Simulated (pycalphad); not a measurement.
All values are pycalphad results on the COST 507 light-alloy database (1999) (1 atm), not direct measurements. These are 1990s assessments: newer ones move some temperatures and phases. Phase fractions are per mole of atoms. Kinetics are ignored, which matters at the lower temperatures.

Problem. Give the equilibrium state of Zn-2.52Al (at.%) at 67 °C.

Solution. hcp (Zn), fraction 0.975, with 0.05 Al at.%; fcc, fraction 0.025, with 98.9 Al at.%.

Problem. Give the equilibrium state of Zn-2.52Al (at.%) at 397 °C.

Solution. hcp (Zn), fraction 0.859, with 1.9 Al at.%; liquid, fraction 0.141, with 6.5 Al at.%.
